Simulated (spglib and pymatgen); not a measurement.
Consider the following.

```yaml
crystal:
  lattice:
    - [0.00000, 3.57870, 3.57870]
    - [3.57870, 0.00000, 3.57870]
    - [3.57870, 3.57870, 0.00000]
  atoms:
    - { symbol: Yb, position: [0.75000, 0.75000, 0.75000] }
    - { symbol: Cd, position: [0.00000, 0.00000, 0.00000] }
    - { symbol: Cu, position: [0.37468, 0.37468, 0.87596] }
    - { symbol: Cu, position: [0.37468, 0.37468, 0.37468] }
    - { symbol: Cu, position: [0.87596, 0.37468, 0.37468] }
    - { symbol: Cu, position: [0.37468, 0.87596, 0.37468] }
```

**Question.** Determine the space group and list the independent atoms.

**Answer.** Cubic, point group -43m, Pearson symbol cF24; the primitive cell holds 6 atoms. Sites, in one of the equivalent choices of origin:

Space group F-43m (No. 216); a = 7.157 Å, b = 7.157 Å, c = 7.157 Å, α = 90.00°, β = 90.00°, γ = 90.00°

```json
[
 {"atom": "Yb", "site": "4c", "symmetry": "-43m", "x": "0.2500", "y": "0.2500", "z": "0.2500"},
 {"atom": "Cd", "site": "4a", "symmetry": "-43m", "x": "0.0000", "y": "0.0000", "z": "0.0000"},
 {"atom": "Cu", "site": "16e", "symmetry": ".3m", "x": "0.6253", "y": "0.6253", "z": "0.6253"}
]
```

Coordinates from mp-12009 of the Materials Project (computed, not measured). Analysis: spglib and pymatgen, 0.01 Å.
